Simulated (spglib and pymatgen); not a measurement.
Space group P2₁/c (No. 14); a = 5.527 Å, b = 5.686 Å, c = 9.661 Å, α = 90.00°, β = 124.86°, γ = 90.00°

| atom | site | symmetry | x | y | z |
|---|---|---|---|---|---|
| Pr | 4e | 1 | 0.2626 | 0.0541 | 0.2498 |
| V | 2c | -1 | 0.0000 | 0.0000 | 0.5000 |
| Fe | 2b | -1 | 0.5000 | 0.5000 | 0.5000 |
| O | 4e | 1 | 0.1618 | 0.4751 | 0.2516 |
| O | 4e | 1 | 0.2508 | 0.7925 | 0.0468 |
| O | 4e | 1 | 0.3450 | 0.2923 | 0.0473 |

Task: How many optical modes are there at Γ, of which symmetry, and which show in IR and Raman spectra?

Result: Point group 2/m, 20 atoms in the primitive cell, 60 modes. Γ = 12Ag + 12Bg + 18Au + 18Bu. Acoustic: Au + 2Bu. IR active: 17Au + 16Bu. Raman active: 12Ag + 12Bg. Silent: none. (Labels as in phonopy's character tables, standard setting.)

Structure: Materials Project mp-1219885, relaxed with DFT. By spglib and pymatgen, symprec 0.01 Å.
